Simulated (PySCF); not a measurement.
Gas-phase reaction: SiCl₄ + 2 O → SiO₂ + 4 Cl

Energies from PySCF (xtb for GFN2), thermal terms from the rigid-rotor harmonic-oscillator model, ideal gas at 1 bar. The comparison is the NASA 1993 polynomial table, which mixes measured and estimated data. After a fit of one offset per element over all species, the range-separated, M06-2X, PBE0/def2-QZVP and CCSD(T)/def2-TZVPP enthalpies, where run, lie to one side of the table for SiO₂ (+35 kJ/mol): a fault of the table's entry, another state or a shared error of the levels is possible; this was not checked at source. † marks an energy on the PBE0/def2-TZVP geometry and frequencies; other levels use their own. 6-31G* has spherical d functions here. Open shells (unrestricted): O (multiplicity 3, electronic degeneracy 9), Cl (multiplicity 2, electronic degeneracy 6); the rest are closed-shell singlets. GFN2 has no spin-polarisation term. Spin-orbit splitting is ignored; it lowers the true energy and changes the entropy of O, Cl. B3LYP is the form with VWN-RPA correlation. The harmonic model lacks anharmonicity and excited electronic states, which grow with temperature; levels with a mode under 35 cm⁻¹ are left out. The table's entry may be an old estimate for SiCl₄, SiO₂ (not checked at source).

log10 K (1 bar standard state):

```csv
T (K),table,B3LYP/6-31G*,B3LYP/def2-TZVP†,GFN2-xTB,HF/6-31G*,M06-2X/def2-TZVP†
800,-10.1,-8.3,-8.1,58.3,-22.2,-13.3
1200,-2.7,-1.3,-1.2,42.7,-10.6,-4.7
1400,-0.5,0.7,0.8,38.2,-7.3,-2.2
1600,1.1,2.1,2.2,34.9,-4.8,-0.4
2000,3.3,4.2,4.3,30.2,-1.3,2.2
```
Ten kJ in ΔG° is worth 0.65 decades in K at 800 K and 0.26 at 2000 K.
